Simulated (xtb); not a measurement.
xtb input file for Si(F)2(Br)(Me) (CH3BrF2Si), SMILES C[Si](F)(F)Br, GFN2-xTB. 

```
$ xtb mol.xyz --gfn 2 --sp --chrg 0 --uhf 0 --json
$ cat mol.xyz
8

C     -2.27571102     0.08387480     0.41218984
Si    -0.44775802     0.48886580     0.43900460
F      0.15925250     0.48794931     1.91095038
F     -0.13996023     1.97257561    -0.04976168
Br     0.79216803    -0.84270869    -0.75984532
H     -2.46626000    -0.91155032     0.80498869
H     -2.67567086     0.12134206    -0.59786621
H     -2.83470211     0.79291782     1.01756213
```

It prints:

```
[banner left out]
          |                Calculation Setup                |
           -------------------------------------------------



           -------------------------------------------------
          |                 G F N 2 - x T B                 |
           -------------------------------------------------

        Reference                      10.1021/acs.jctc.8b01176
      * Hamiltonian:
        H0-scaling (s, p, d)           1.850000    2.230000    2.230000
        zeta-weighting                 0.500000
      * Dispersion:
        s8                             2.700000
        a1                             0.520000
        a2                             5.000000
        s9                             5.000000
      * Repulsion:
        kExp                           1.500000    1.000000
        rExp                           1.000000
      * Coulomb:
        alpha                          2.000000
        third order                    shell-resolved
        anisotropic                    true
        a3                             3.000000
        a5                             4.000000
        cn-shift                       1.200000
        cn-exp                         4.000000
        max-rad                        5.000000


          ...................................................
          :                      SETUP                      :
          :.................................................:
          :  # basis functions                  35          :
          :  # atomic orbitals                  33          :
          :  # shells                           15          :
          :  # electrons                        32          :
          :  max. iterations                   250          :
          :  Hamiltonian                  GFN2-xTB          :
          :  restarted?                      false          :
          :  GBSA solvation                  false          :
          :  PC potential                    false          :
          :  electronic temp.          300.0000000     K    :
          :  accuracy                    1.0000000          :
          :  -> integral cutoff          0.2500000E+02      :
          :  -> integral neglect         0.1000000E-07      :
          :  -> SCF convergence          0.1000000E-05 Eh   :
          :  -> wf. convergence          0.1000000E-03 e    :
          :  Broyden damping             0.4000000          :
          :  net charge                          0          :
          :  unpaired electrons                  0          :
          ...................................................

 iter      E             dE          RMSdq      gap      omega  full diag
   1    -19.0937056 -0.190937E+02  0.683E+00    8.23       0.0  T
   2    -19.1837220 -0.900164E-01  0.378E+00    6.61       1.0  T
   3    -19.2000833 -0.163613E-01  0.213E+00    7.24       1.0  T
   4    -19.2027770 -0.269363E-02  0.180E+00    6.49       1.0  T
   5    -19.2096811 -0.690416E-02  0.871E-01    7.09       1.0  T
   6    -19.2113607 -0.167959E-02  0.595E-01    7.04       1.0  T
   7    -19.2124421 -0.108143E-02  0.364E-01    6.99       1.0  T
   8    -19.2124523 -0.101495E-04  0.312E-01    7.00       1.0  T
   9    -19.2126611 -0.208847E-03  0.978E-02    6.92       1.0  T
  10    -19.2126655 -0.431697E-05  0.767E-02    6.97       1.0  T
  11    -19.2126884 -0.228946E-04  0.256E-02    6.95       1.4  T
  12    -19.2126886 -0.282638E-06  0.244E-02    6.94       1.5  T
  13    -19.2126909 -0.221745E-05  0.104E-02    6.94       3.4  T
  14    -19.2126914 -0.505815E-06  0.133E-03    6.95      26.6  T
  15    -19.2126914 -0.482956E-08  0.419E-04    6.95      84.3  T
  16    -19.2126914  0.209205E-09  0.404E-04    6.95      87.4  T

   *** convergence criteria satisfied after 16 iterations ***

         #    Occupation            Energy/Eh            Energy/eV
      -------------------------------------------------------------
         1        2.0000           -0.9255292             -25.1849
       ...           ...                  ...                  ...
        10        2.0000           -0.5342850             -14.5386
        11        2.0000           -0.5161447             -14.0450
        12        2.0000           -0.5102279             -13.8840
        13        2.0000           -0.5053553             -13.7514
        14        2.0000           -0.4666767             -12.6989
        15        2.0000           -0.4480928             -12.1932
        16        2.0000           -0.4464487             -12.1485 (HOMO)
        17                         -0.1911683              -5.2020 (LUMO)
        18                         -0.1838107              -5.0017
        19                         -0.1376885              -3.7467
        20                         -0.0791806              -2.1546
        21                         -0.0199229              -0.5421
       ...                                ...                  ...
        33                          1.1370409              30.9405
      -------------------------------------------------------------
                  HL-Gap            0.2552804 Eh            6.9465 eV
             Fermi-level           -0.3188085 Eh           -8.6752 eV

 SCC (total)                   0 d,  0 h,  0 min,  0.007 sec
 SCC setup                      ...        0 min,  0.000 sec (  1.250%)
 Dispersion                     ...        0 min,  0.000 sec (  0.495%)
 classical contributions        ...        0 min,  0.000 sec (  0.217%)
 integral evaluation            ...        0 min,  0.001 sec ( 15.034%)
 iterations                     ...        0 min,  0.004 sec ( 56.259%)
 molecular gradient             ...        0 min,  0.002 sec ( 25.333%)
 printout                       ...        0 min,  0.000 sec (  1.232%)

         :::::::::::::::::::::::::::::::::::::::::::::::::::::
         ::                     SUMMARY                     ::
         :::::::::::::::::::::::::::::::::::::::::::::::::::::
         :: total energy             -19.109396836077 Eh    ::
         :: gradient norm              0.000091252023 Eh/a0 ::
         :: HOMO-LUMO gap              6.946532370760 eV    ::
         ::.................................................::
         :: SCC energy               -19.212688440698 Eh    ::
         :: -> isotropic ES            0.044799207312 Eh    ::
         :: -> anisotropic ES         -0.001798191191 Eh    ::
         :: -> anisotropic XC         -0.016218709108 Eh    ::
         :: -> dispersion             -0.005169199742 Eh    ::
         :: repulsion energy           0.103291604621 Eh    ::
         :: add. restraining           0.000000000000 Eh    ::
         :: total charge               0.000000000000 e     ::
         :::::::::::::::::::::::::::::::::::::::::::::::::::::

           -------------------------------------------------
          |                Property Printout                |
           -------------------------------------------------

    * Orbital Energies and Occupations

         #    Occupation            Energy/Eh            Energy/eV
      -------------------------------------------------------------
         1        2.0000           -0.9255292             -25.1849
       ...           ...                  ...                  ...
         4        2.0000           -0.6749691             -18.3668
         5        2.0000           -0.6058735             -16.4867
         6        2.0000           -0.5632628             -15.3272
         7        2.0000           -0.5552731             -15.1098
         8        2.0000           -0.5548035             -15.0970
         9        2.0000           -0.5420881             -14.7510
        10        2.0000           -0.5342850             -14.5386
        11        2.0000           -0.5161447             -14.0450
        12        2.0000           -0.5102279             -13.8840
        13        2.0000           -0.5053553             -13.7514
        14        2.0000           -0.4666767             -12.6989
        15        2.0000           -0.4480928             -12.1932
        16        2.0000           -0.4464487             -12.1485 (HOMO)
        17                         -0.1911683              -5.2020 (LUMO)
        18                         -0.1838107              -5.0017
        19                         -0.1376885              -3.7467
        20                         -0.0791806              -2.1546
        21                         -0.0199229              -0.5421
        22                         -0.0005125              -0.0139
        23                          0.0192484               0.5238
        24                          0.0245259               0.6674
        25                          0.0838122               2.2806
        26                          0.0985694               2.6822
        27                          0.1541200               4.1938
       ...                                ...                  ...
        33                          1.1370409              30.9405
      -------------------------------------------------------------
                  HL-Gap            0.2552804 Eh            6.9465 eV
             Fermi-level           -0.3188085 Eh           -8.6752 eV

     #   Z          covCN         q      C6AA      α(0)
     1   6 C        3.653    -0.192    24.630     7.126
     2  14 Si       3.119     0.655   148.811    26.192
     3   9 F        0.706    -0.249    11.762     4.050
     4   9 F        0.706    -0.249    11.763     4.050
     5  35 Br       0.832    -0.132   188.410    22.131
     6   1 H        0.925     0.055     2.255     2.349
     7   1 H        0.925     0.055     2.255     2.348
     8   1 H        0.925     0.055     2.253     2.347

 Mol. C6AA /au·bohr⁶  :       1725.238133
 Mol. C8AA /au·bohr⁸  :      77686.776133
 Mol. α(0) /au        :         70.592690


Wiberg/Mayer (AO) data.
largest (>0.10) Wiberg bond orders for each atom

 ---------------------------------------------------------------------------
     #   Z sym  total        # sym  WBO       # sym  WBO       # sym  WBO
 ---------------------------------------------------------------------------
     1   6 C    3.989 --     7 H    0.983     6 H    0.983     8 H    0.979
                             2 Si   0.901
     2  14 Si   4.259 --     5 Br   1.129     3 F    1.098     4 F    1.098
                             1 C    0.901
     3   9 F    1.219 --     2 Si   1.098
     4   9 F    1.219 --     2 Si   1.098
     5  35 Br   1.276 --     2 Si   1.129
     6   1 H    0.997 --     1 C    0.983
     7   1 H    0.997 --     1 C    0.983
     8   1 H    0.997 --     1 C    0.979
 ---------------------------------------------------------------------------

Topologies differ in total number of bonds
Writing topology from bond orders to xtbtopo.mol

molecular dipole:
                 x           y           z       tot (Debye)
 q only:       -0.769      -0.371      -0.164
   full:       -1.699       0.452       0.603       4.725
molecular quadrupole (traceless):
                xx          xy          yy          xz          yz          zz
 q only:        3.756       0.065      -2.160      -0.686      -0.845      -1.595
  q+dip:        5.768       2.959      -3.595       1.530      -4.012      -2.173
   full:        5.744       2.722      -3.603       1.348      -3.953      -2.141


           -------------------------------------------------
          | TOTAL ENERGY              -19.109396836077 Eh   |
          | GRADIENT NORM               0.000091252023 Eh/α |
          | HOMO-LUMO GAP               6.946532370760 eV   |
           -------------------------------------------------

------------------------------------------------------------------------
Note: The following floating-point exceptions are signalling: IEEE_DENORMAL
normal termination of xtb
------------------------------------------------------------------------
 total:
 SCF:
```

The run converged.

Cost: very roughly 0.03 core-seconds.
